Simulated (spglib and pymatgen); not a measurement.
Rb₂LiMoF₆ structure problem

```yaml
crystal:
  lattice:
    - [0.00000, 4.25075, 4.25075]
    - [4.25075, 0.00000, 4.25075]
    - [4.25075, 4.25075, 0.00000]
  atoms:
    - { symbol: Rb, position: [0.75000, 0.75000, 0.75000] }
    - { symbol: Rb, position: [0.25000, 0.25000, 0.25000] }
    - { symbol: Li, position: [0.50000, 0.50000, 0.50000] }
    - { symbol: Mo, position: [0.00000, 0.00000, 0.00000] }
    - { symbol: F, position: [0.75444, 0.24556, 0.24556] }
    - { symbol: F, position: [0.24556, 0.75444, 0.75444] }
    - { symbol: F, position: [0.24556, 0.75444, 0.24556] }
    - { symbol: F, position: [0.75444, 0.24556, 0.75444] }
    - { symbol: F, position: [0.24556, 0.24556, 0.75444] }
    - { symbol: F, position: [0.75444, 0.75444, 0.24556] }
```

Task: Write the same structure as an XYZ file.

Result: 
```xyz
10
Lattice="0.0000 4.2508 4.2508 4.2508 0.0000 4.2508 4.2508 4.2508 0.0000" Properties=species:S:1:pos:R:3 pbc="T T T"
Rb     6.3761     6.3761     6.3761
Rb     2.1254     2.1254     2.1254
Li     4.2508     4.2508     4.2508
Mo     0.0000     0.0000     0.0000
F      2.0876     4.2508     4.2508
F      6.4139     4.2508     4.2508
F      4.2508     2.0876     4.2508
F      4.2508     6.4139     4.2508
F      4.2508     4.2508     2.0876
F      4.2508     4.2508     6.4139
```

Coordinates from mp-1110654 of the Materials Project (computed, not measured). Worked out with spglib and pymatgen to 0.01 Å.
